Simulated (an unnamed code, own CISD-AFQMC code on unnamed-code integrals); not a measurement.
HAlF, SMILES `[F][AlH-]` (excited triplet) (charge -1, multiplicity 3). This triplet is an excited state, 1.08 eV above the relaxed singlet at the level composite: frozen-core CCSD(T) with HF/aug-cc-pVQZ and the correlation energy extrapolated as X^-3 from aug-cc-pVTZ and aug-cc-pVQZ, plus CCSDT(Q) minus CCSD(T) in aug-cc-pVDZ // PBE0-D3(BJ)/def2-TZVPD (unnamed code).

Cartesian coordinates (Å):
```xyz
3

F      1.4360    -0.2497     0.0000
Al    -0.0588     0.6008     0.0000
H     -1.3772    -0.3511     0.0000
```
Charge -1, spin multiplicity 3.

Frozen-core energies in aug-cc-pVDZ from the unnamed code at a geometry from PBE0-D3(BJ)/def2-TZVPD; the HF reference has <S^2> = 2.00 and the T1 diagnostic is 0.019.

```tsv
level	energy (Ha)
HF	-341.98520
MP2	-342.25208
CCSD	-342.26555
```

Task: Estimate the energies of CCSD(T), CCSDT, phaseless AFQMC, CISD trial (own CISD-AFQMC code on the unnamed code integrals; ±0.27 mHa) and CCSDT(Q), and give each level's difference from CCSDT(Q).

Result: 
```json
[
 {"level": "MP2", "energy (Ha)": "-342.25208", "difference from CCSDT(Q) (mHa)": "21.29"},
 {"level": "CCSD", "energy (Ha)": "-342.26555", "difference from CCSDT(Q) (mHa)": "7.82"},
 {"level": "CCSD(T)", "energy (Ha)": "-342.27223", "difference from CCSDT(Q) (mHa)": "1.14"},
 {"level": "CCSDT", "energy (Ha)": "-342.27296", "difference from CCSDT(Q) (mHa)": "0.41"},
 {"level": "phaseless AFQMC, CISD trial (own CISD-AFQMC code on the unnamed code integrals; ±0.27 mHa)", "energy (Ha)": "-342.27347", "difference from CCSDT(Q) (mHa)": "-0.10"},
 {"level": "CCSDT(Q)", "energy (Ha)": "-342.27337", "difference from CCSDT(Q) (mHa)": "0.00"}
]
```
